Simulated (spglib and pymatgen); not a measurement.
Space group Immm (No. 71); a = 6.0443 Å, b = 8.5614 Å, c = 18.1313 Å, α = 90.00°, β = 90.00°, γ = 90.00°

```csv
atom,site,symmetry,x,y,z
Ba,4g,m2m,0.0000,0.2359,0.0000
Ba,8l,m..,0.0000,0.2590,0.3384
Y,2c,mmm,0.0000,0.0000,0.5000
Y,4i,mm2,0.0000,0.0000,0.1717
Y,2b,mmm,0.5000,0.0000,0.0000
W,4j,mm2,0.0000,0.5000,0.1653
O,4h,m2m,0.0000,0.2462,0.5000
O,8l,m..,0.0000,0.2727,0.1697
O,8m,.m.,0.2492,0.0000,0.0894
O,8m,.m.,0.2701,0.0000,0.2605
O,8m,.m.,0.2744,0.0000,0.4105
```

Primitive lattice vectors (Å):
```
-3.0222   4.2807   9.0657
 3.0222  -4.2807   9.0657
 3.0222   4.2807  -9.0657
```

Task: Give the reciprocal lattice vectors (with 2π) and the volume of the Brillouin zone.

Result: rows in 1/Å:
```
0.0000  0.7339  0.3465
1.0395  0.0000  0.3465
1.0395  0.7339  0.0000
```

Zone volume 0.5287 Å⁻³.

Task: Reduce the Γ-centred 7×7×7 Monkhorst–Pack mesh by symmetry and time reversal: how many points are left?

Result: 64 of 343.

Structure: Materials Project mp-1228087, relaxed with DFT. Worked out with spglib and pymatgen to 0.01 Å.
